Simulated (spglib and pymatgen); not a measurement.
## TbGaNi4: one structure

This cell was written in a non-standard basis with a shifted origin.

```xyz
18
Lattice="7.1205 4.1522 -2.1354 -1.4858 -7.7843 -3.1144 -6.0233 13.0242 5.2399" Properties=species:S:1:pos:R:3 pbc="T T T"
Ga    -0.4919     6.3772     0.2198
Ga    -3.3093     8.1932     2.8447
Ga     0.2510    10.2693     1.7770
Ni     2.0650    -2.5173    -3.3533
Ni    -3.3047     2.2442    -0.2194
Ni     0.7952     0.9767    -0.7934
Ni     1.5177     6.3027    -1.0243
Ni     4.6989     1.1359    -3.0536
Ni     0.3405    -1.4057    -1.7465
Ni     2.9745     2.2475    -1.4469
Ni    -2.5016     6.4517     1.4639
Ni    -1.7541     4.3948    -0.0430
Ni     2.3208    10.5101     0.6591
Ni     4.2442    -1.2465    -4.0068
Ni     0.7702     8.3595     0.4827
Tb     5.3885     3.8438    -2.0738
Tb    -4.0522     4.3011     1.2875
Tb    -0.3490    -4.1138    -2.7264
```

Problem. Find the space group, the conventional cell and the occupied Wyckoff positions.

Solution. Hexagonal, point group 6/mmm, Pearson symbol hP18; the primitive cell holds 18 atoms. Sites, in one of the equivalent choices of origin:

Space group P6/mmm (No. 191); a = b = 8.515 Å, c = 3.982 Å, α = β = 90.00°, γ = 120.00°

| atom | site | symmetry | x | y | z |
|---|---|---|---|---|---|
| Tb | 1a | 6/mmm | 0.0000 | 0.0000 | 0.0000 |
| Tb | 2d | -6m2 | 0.3333 | 0.6667 | 0.5000 |
| Ga | 3f | mmm | 0.0000 | 0.5000 | 0.0000 |
| Ni | 6l | mm2 | 0.1802 | 0.3603 | 0.0000 |
| Ni | 6k | m2m | 0.3060 | 0.3060 | 0.5000 |

The structure is the DFT-relaxed one (GGA, GGA+U or r2SCAN) of Materials Project entry mp-1208350. By spglib and pymatgen, symprec 0.01 Å.
